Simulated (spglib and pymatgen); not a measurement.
**K(SiPt)₄: one structure**

Space group I4 (No. 79); a = b = 8.4093 Å, c = 4.6146 Å, α = β = γ = 90.00°

```json
[
 {"atom": "K", "site": "2a", "symmetry": "4..", "x": "0.0000", "y": "0.0000", "z": "0.7024"},
 {"atom": "Si", "site": "8c", "symmetry": "1", "x": "0.3865", "y": "0.1142", "z": "0.4997"},
 {"atom": "Pt", "site": "8c", "symmetry": "1", "x": "0.1757", "y": "0.3273", "z": "0.4997"}
]
```

Problem. List the strongest reflections for neutron radiation (λ = 1.5401 Å).

Solution. Simulated powder pattern, neutron, λ = 1.5401 Å (kinematic, ideal powder, no thermal factors, coherent scattering alone; the 30 strongest lines at most, above 1 %, up to 2θ = 90°):

```
2θ (°)  I/Imax (%)          hkl
------  ----------  -----------
14.88           36        (110)
21.11           25        (200)
30.02           14        (220)
30.63           56  (121)+(211)
33.66           60  (310)+(130)
38.99           40        (002)
41.95           22        (112)
42.97           15        (400)
43.42           34  (231)+(321)
44.75           25        (202)
45.72           34        (330)
48.76          100  (411)+(141)
52.45           32  (312)+(132)
59.41           29        (402)
61.62           57        (332)
62.74           14  (251)+(521)
64.54           12  (530)+(350)
65.49           15  (213)+(123)
66.66           14        (600)
70.78          7.9  (260)+(620)
71.11           18  (161)+(611)
73.70           15  (323)+(233)
75.12           34  (451)+(541)
77.66           51  (143)+(413)
78.05          9.2  (532)+(352)
80.01           14        (602)
83.75           15        (004)
83.89           24  (262)+(622)
86.82           78  (721)+(271)
89.29          9.2  (523)+(253)
```

Structure: Materials Project mp-1223832, relaxed with DFT. Analysis: spglib and pymatgen, 0.01 Å.
